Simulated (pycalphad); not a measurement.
Computed with pycalphad from the COST 507 light-alloy database (1999), at 1 atm. These are 1990s assessments: newer ones move some temperatures and phases. Amounts are mole fractions of atoms.

Problem. Give the equilibrium state of Sn-6.361Al (wt.%) at 97 °C.

Solution. 
```
T = 370.00 K, P = 101325 Pa, N = 1 mol of atoms
G = -17206 J/mol, H = 1960 J/mol, S = 51.80 J/(mol K)  (SER reference)
chemical potentials (J/mol): Sn -19160, Al -10669
phase             fraction      x(Sn)      x(Al)
BCT_A5              0.7708     0.9988     0.0012
FCC_A1              0.2292    5.1e-07     1.0000
```

Problem. Give the equilibrium state of Sn-6.361Al (wt.%) at 377 °C.

Solution. liquid, fraction 0.851, with 2.3 Al wt.%; fcc, fraction 0.149, with 99.82 Al wt.%.

FCC_A1 is fcc; BCT_A5 is bct (Sn).
